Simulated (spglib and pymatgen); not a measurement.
# EuSi$_{2}$Ni structure problem

This cell was written in a non-standard basis with a shifted origin.

```cif
data_Eu2Ni2Si4
_chemical_formula_sum 'Eu2 Ni2 Si4'
_space_group_name_H-M_alt 'P 1'
_space_group_IT_number 1
_cell_length_a 9.41393
_cell_length_b 4.01433
_cell_length_c 5.78703
_cell_angle_alpha 46.078
_cell_angle_beta 62.918
_cell_angle_gamma 64.759
loop_
_space_group_symop_operation_xyz
  'x, y, z'
loop_
_atom_site_label
_atom_site_type_symbol
_atom_site_fract_x
_atom_site_fract_y
_atom_site_fract_z
_atom_site_occupancy
Eu1 Eu 0.09869 0.39609 0.39716 1
Eu2 Eu 0.52813 0.68137 0.18244 1
Ni1 Ni 0.95173 0.46957 0.97064 1
Ni2 Ni 0.67509 0.60789 0.60896 1
Si1 Si 0.81359 0.03864 0.53971 1
Si2 Si 0.39635 0.74726 0.74833 1
Si3 Si 0.23047 0.33020 0.83127 1
Si4 Si 0.81323 0.03882 0.03989 1
```

Problem. Reduce this cell to its standard setting and name the space group.

Solution. Orthorhombic, point group mmm, Pearson symbol oS16; the primitive cell holds 8 atoms. Sites, in one of the equivalent choices of origin:

Space group Cmcm (No. 63); a = 4.168 Å, b = 16.512 Å, c = 4.014 Å, α = β = γ = 90.00°

```
atom  site  symmetry       x       y       z
----  ----  --------  ------  ------  ------
Eu      4c       m2m  0.0000  0.3926  0.2500
Si      4c       m2m  0.0000  0.0415  0.2500
Si      4c       m2m  0.0000  0.2501  0.7500
Ni      4c       m2m  0.0000  0.1808  0.2500
```

The structure is the DFT-relaxed one (GGA, GGA+U or r2SCAN) of Materials Project entry mp-1025553. Worked out with spglib and pymatgen to 0.01 Å.
